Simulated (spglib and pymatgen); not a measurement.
Space group Pnma (No. 62); a = 9.5261 Å, b = 4.0663 Å, c = 15.0770 Å, α = β = γ = 90.00°

| atom | site | symmetry | x | y | z |
|---|---|---|---|---|---|
| K | 4c | .m. | 0.0488 | 0.7500 | 0.3252 |
| Fe | 4c | .m. | 0.1618 | 0.2500 | 0.0499 |
| Br | 4c | .m. | 0.2638 | 0.2500 | 0.2036 |
| Br | 4c | .m. | 0.1807 | 0.2500 | 0.4930 |
| Br | 4c | .m. | 0.0191 | 0.2500 | 0.9027 |

All K atoms are moved by 0.15 Å along [100], the rest is kept.

### Question
Give the symmetry of the changed crystal and its independent sites.

### Answer
Orthorhombic, point group mm2 (order 4, from 8), Pearson symbol oP20. Geometry alone; nothing is said of energy. Sites in one of the equivalent settings:

Space group Pmc2₁ (No. 26); a = 4.066 Å, b = 15.077 Å, c = 9.526 Å, α = β = γ = 90.00°

| atom | site | symmetry | x | y | z |
|---|---|---|---|---|---|
| K | 2a | m.. | 0.0000 | 0.0752 | 0.9355 |
| K | 2b | m.. | 0.5000 | 0.4248 | 0.0330 |
| Fe | 2a | m.. | 0.0000 | 0.7001 | 0.1618 |
| Fe | 2b | m.. | 0.5000 | 0.2001 | 0.3382 |
| Br | 2a | m.. | 0.0000 | 0.5464 | 0.2638 |
| Br | 2b | m.. | 0.5000 | 0.0464 | 0.2362 |
| Br | 2a | m.. | 0.0000 | 0.2570 | 0.1807 |
| Br | 2b | m.. | 0.5000 | 0.2430 | 0.8193 |
| Br | 2b | m.. | 0.5000 | 0.3473 | 0.4809 |
| Br | 2a | m.. | 0.0000 | 0.1527 | 0.5191 |

The structure is the DFT-relaxed one (GGA, GGA+U or r2SCAN) of Materials Project entry mp-23348. Analysis: spglib and pymatgen, 0.01 Å.
